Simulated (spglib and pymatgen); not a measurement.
## Re7B3 in P6₃mc

Space group P6₃mc (No. 186); a = 7.5211 Å, b = 7.5211 Å, c = 4.8944 Å, α = 90.00°, β = 90.00°, γ = 120.00°

| atom | site | symmetry | x | y | z |
|---|---|---|---|---|---|
| Re | 2b | 3m. | 0.3333 | 0.6667 | 0.0840 |
| Re | 6c | .m. | 0.1228 | 0.2456 | 0.2522 |
| Re | 6c | .m. | 0.5459 | 0.0918 | 0.0499 |
| B | 6c | .m. | 0.3788 | 0.1894 | 0.3405 |

The cell is strained by -2 % along [100]; perpendicular directions and fractional coordinates are kept.

Question: Give the symmetry of the changed crystal and its independent sites.

Answer: Orthorhombic, point group mm2 (order 4, from 12), Pearson symbol oS40. Sites in one of the equivalent settings:

Space group Cmc2₁ (No. 36); a = 7.371 Å, b = 13.027 Å, c = 4.894 Å, α = β = γ = 90.00°

| atom | site | symmetry | x | y | z |
|---|---|---|---|---|---|
| Re | 4a | m.. | 0.0000 | 0.3333 | 0.0840 |
| Re | 8b | 1 | 0.1842 | 0.0614 | 0.7522 |
| Re | 4a | m.. | 0.0000 | 0.1228 | 0.2522 |
| Re | 8b | 1 | 0.3188 | 0.2271 | 0.0499 |
| Re | 4a | m.. | 0.0000 | 0.5459 | 0.0499 |
| B | 8b | 1 | 0.2841 | 0.0947 | 0.3405 |
| B | 4a | m.. | 0.0000 | 0.1894 | 0.8405 |

The structure is the DFT-relaxed one (GGA, GGA+U or r2SCAN) of Materials Project entry mp-1106180. By spglib and pymatgen, symprec 0.01 Å.
